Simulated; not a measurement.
The band gap in a series of structures.

Cell A: GeH8(NF3)2 (P6₃mc), 34 atoms in the cell; this is a cell whose start was taken from, or built on, an entry of a structure database, and that this text hasn't matched to a measured one, k-point mesh 6×6×4 on the run's own vectors.
```yaml
crystal:
  lattice:
    - [5.92636, 0.00000, 0.00000]
    - [-2.96318, 5.13238, 0.00000]
    - [0.00000, 0.00000, 9.48570]
  atoms:
    - { symbol: Ge, position: [0.33333, 0.66667, 0.24185] }
    - { symbol: Ge, position: [0.66667, 0.33333, 0.74185] }
    - { symbol: F, position: [0.04129, 0.52065, 0.13073] }
    - { symbol: F, position: [0.52065, 0.04129, 0.63073] }
    - { symbol: F, position: [0.47935, 0.52065, 0.13073] }
    - { symbol: F, position: [0.95871, 0.47935, 0.63073] }
    - { symbol: F, position: [0.47935, 0.95871, 0.13073] }
    - { symbol: F, position: [0.52065, 0.47935, 0.63073] }
    - { symbol: F, position: [0.18677, 0.37354, 0.35301] }
    - { symbol: F, position: [0.81323, 0.18677, 0.85301] }
    - { symbol: F, position: [0.62646, 0.81323, 0.35301] }
    - { symbol: F, position: [0.81323, 0.62646, 0.85301] }
    - { symbol: F, position: [0.18677, 0.81323, 0.35301] }
    - { symbol: F, position: [0.37354, 0.18677, 0.85301] }
    - { symbol: N, position: [0.66667, 0.33333, 0.36816] }
    - { symbol: N, position: [0.33333, 0.66667, 0.86816] }
    - { symbol: N, position: [0.00000, 0.00000, 0.59205] }
    - { symbol: N, position: [0.00000, 0.00000, 0.09205] }
    - { symbol: H, position: [0.57238, 0.14476, 0.40492] }
    - { symbol: H, position: [0.42762, 0.57238, 0.90492] }
    - { symbol: H, position: [0.85524, 0.42762, 0.40492] }
    - { symbol: H, position: [0.42762, 0.85524, 0.90492] }
    - { symbol: H, position: [0.57238, 0.42762, 0.40492] }
    - { symbol: H, position: [0.14476, 0.57238, 0.90492] }
    - { symbol: H, position: [0.81046, 0.90523, 0.55616] }
    - { symbol: H, position: [0.90523, 0.81046, 0.05616] }
    - { symbol: H, position: [0.09477, 0.90523, 0.55616] }
    - { symbol: H, position: [0.18954, 0.09477, 0.05616] }
    - { symbol: H, position: [0.09477, 0.18954, 0.55616] }
    - { symbol: H, position: [0.90523, 0.09477, 0.05616] }
    - { symbol: H, position: [0.66667, 0.33333, 0.25975] }
    - { symbol: H, position: [0.33333, 0.66667, 0.75975] }
    - { symbol: H, position: [0.00000, 0.00000, 0.70053] }
    - { symbol: H, position: [0.00000, 0.00000, 0.20053] }
```

Cell B: TiH8(NF3)2 (P-3m1), 17 atoms in the cell; this is a cell whose start was taken from, or built on, an entry of a structure database, and that this text hasn't matched to a measured one; spin state with PBE: run without spin, k-point mesh 7×7×7 on the run's own vectors.
```xyz
17
Lattice="0.0000 0.0000 4.6898 5.9735 0.0000 0.0000 -2.9868 5.1732 0.0000" Properties=species:S:1:pos:R:3 pbc="T T T"
H      2.9868     1.7244     4.2581
H      0.0000     3.4488     0.4317
H      2.9868     2.6919     2.8725
H      2.1489     1.2407     2.8725
H      3.8246     1.2407     2.8725
H      0.8379     3.9326     1.8173
H      0.0000     2.4813     1.8173
H     -0.8379     3.9326     1.8173
N      2.9868     1.7244     3.2297
N      0.0000     3.4488     1.4601
Ti     0.0000     0.0000     0.0000
F      1.3485     0.7786     1.0682
F      4.6250     0.7786     1.0682
F      2.9868     3.6161     1.0682
F      0.0000     1.5571     3.6217
F     -1.6383     4.3947     3.6217
F      1.6383     4.3947     3.6217
```

All numbers come from an electronic-structure code, plane waves with PAW, its PAW set soft_1, cutoff 500 eV. The structures are at rest with PBE+D3(BJ); other levels are single points on them. Neutral cells; Fermi-Dirac smearing of at most 0.05 eV in the solids, energies taken to zero width. The lattices are those relaxed with PBE+D3(BJ), so at other levels the solids can be strained. Larger cells are relaxed from a start prepared with the learned potential CHGNet, on a coarser mesh till forces fall under 0.03 eV/Å, which some starts already meet. Cells are local rest points, mostly with their start's symmetry. The runs are scalar-relativistic, without spin-orbit coupling. A dispersion term ran beside these levels; it doesn't touch the electrons. Gaps are highest filled to lowest empty Kohn-Sham level on the run's k-point mesh, states of defects and surfaces included; edges off the mesh make the true gap smaller, and under 0.08 eV counts as none; a gap is called direct where the least direct separation is within 0.02 eV of it.

Problem. What does r2SCAN give for the band gap of each cell (eV)?

Solution. 
```
system  r2SCAN
------  ------
A         6.57
B         5.38
```

With r2SCAN the value of A exceeds that of B by 1.19 eV.
